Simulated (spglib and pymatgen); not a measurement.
## Rb₂NaInBr₆ structure problem

```
CELL_PARAMETERS angstrom
      0.00000     5.62397     5.62397
      5.62397     0.00000     5.62397
      5.62397     5.62397     0.00000
ATOMIC_POSITIONS crystal
  Rb 0.75000 0.75000 0.75000
  Rb 0.25000 0.25000 0.25000
  Na 0.50000 0.50000 0.50000
  In 0.00000 0.00000 0.00000
  Br 0.75938 0.24062 0.24062
  Br 0.24062 0.75938 0.75938
  Br 0.24062 0.75938 0.24062
  Br 0.75938 0.24062 0.75938
  Br 0.24062 0.24062 0.75938
  Br 0.75938 0.75938 0.24062
```

Problem. Write the same structure as an XYZ file.

Solution. 
```xyz
10
Lattice="0.0000 5.6240 5.6240 5.6240 0.0000 5.6240 5.6240 5.6240 0.0000" Properties=species:S:1:pos:R:3 pbc="T T T"
Rb     8.4360     8.4360     8.4360
Rb     2.8120     2.8120     2.8120
Na     5.6240     5.6240     5.6240
In     0.0000     0.0000     0.0000
Br     2.7065     5.6240     5.6240
Br     8.5415     5.6240     5.6240
Br     5.6240     2.7065     5.6240
Br     5.6240     8.5415     5.6240
Br     5.6240     5.6240     2.7065
Br     5.6240     5.6240     8.5415
```

Coordinates from mp-1114017 of the Materials Project (computed, not measured). (spglib and pymatgen; tolerance 0.01 Å.)
